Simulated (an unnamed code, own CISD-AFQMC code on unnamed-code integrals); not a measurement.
C2H2O, SMILES `[CH]C=O` (triplet; the order of the spin states depends on the level; H–C–C–O torsion 0°) (charge 0, multiplicity 3). This triplet lies 0.28 eV below the relaxed singlet at the level B3LYP/cc-pVTZ // PBE0-D3(BJ)/def2-TZVP (unnamed code); other levels give the other order.

Cartesian coordinates (Å):
```xyz
5

C      0.8891    -0.3392    -0.0461
C     -0.4949    -0.0914     0.0940
O     -0.9440     1.0321    -0.1148
H      1.6996     0.3241    -0.3253
H     -1.1498    -0.9256     0.3922
```
Charge 0, spin multiplicity 3.

Frozen-core correlation energies in cc-pVDZ at a geometry from PBE0-D3(BJ)/def2-TZVP, on an HF energy of -151.67404 Ha (<S^2> = 2.19). Wave-function levels are from the unnamed code, the walk from an own CISD-AFQMC code on the unnamed code integrals (time step 0.005/Ha, trial state from CCSD amplitudes, largest double 0.07).

```csv
level,correlation energy (mHa)
MP2,-370.1
CCSD,-410.4
CCSD(T),-423.3
CCSDT(Q),-426.4
```

Task: What correlation energy does phaseless AFQMC give, and where does it lie among these levels?

Result: -424.8 ± 0.4 mHa (one standard error). AFQMC minus each level: MP2 -54.7 mHa, CCSD -14.4 mHa, CCSD(T) -1.5 mHa, CCSDT(Q) +1.6 mHa. The trial state is poor here (a large double or spin contamination), so the constraint can bias the walk beyond its error bar.
